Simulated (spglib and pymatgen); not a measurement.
## TmInCo$_{4}$ in F-43m

Space group F-43m (No. 216); a = b = c = 7.010 Å, α = β = γ = 90.00°

| atom | site | symmetry | x | y | z |
|---|---|---|---|---|---|
| Tm | 4c | -43m | 0.2500 | 0.2500 | 0.2500 |
| In | 4a | -43m | 0.0000 | 0.0000 | 0.0000 |
| Co | 16e | .3m | 0.6254 | 0.6254 | 0.6254 |

**Question.** Generate every atomic position in the conventional cell.

**Answer.** 24 atoms, in fractional coordinates:

| atom | x | y | z |
|---|---|---|---|
| Tm | 0.2500 | 0.2500 | 0.2500 |
| Tm | 0.2500 | 0.7500 | 0.7500 |
| Tm | 0.7500 | 0.2500 | 0.7500 |
| Tm | 0.7500 | 0.7500 | 0.2500 |
| In | 0.0000 | 0.0000 | 0.0000 |
| In | 0.0000 | 0.5000 | 0.5000 |
| In | 0.5000 | 0.0000 | 0.5000 |
| In | 0.5000 | 0.5000 | 0.0000 |
| Co | 0.1254 | 0.1254 | 0.6254 |
| Co | 0.1254 | 0.3746 | 0.8746 |
| Co | 0.1254 | 0.6254 | 0.1254 |
| Co | 0.1254 | 0.8746 | 0.3746 |
| Co | 0.3746 | 0.1254 | 0.8746 |
| Co | 0.3746 | 0.3746 | 0.6254 |
| Co | 0.3746 | 0.6254 | 0.3746 |
| Co | 0.3746 | 0.8746 | 0.1254 |
| Co | 0.6254 | 0.1254 | 0.1254 |
| Co | 0.6254 | 0.3746 | 0.3746 |
| Co | 0.6254 | 0.6254 | 0.6254 |
| Co | 0.6254 | 0.8746 | 0.8746 |
| Co | 0.8746 | 0.1254 | 0.3746 |
| Co | 0.8746 | 0.3746 | 0.1254 |
| Co | 0.8746 | 0.6254 | 0.8746 |
| Co | 0.8746 | 0.8746 | 0.6254 |

The structure is the DFT-relaxed one (GGA, GGA+U or r2SCAN) of Materials Project entry mp-1207201. Analysis: spglib and pymatgen, 0.01 Å.
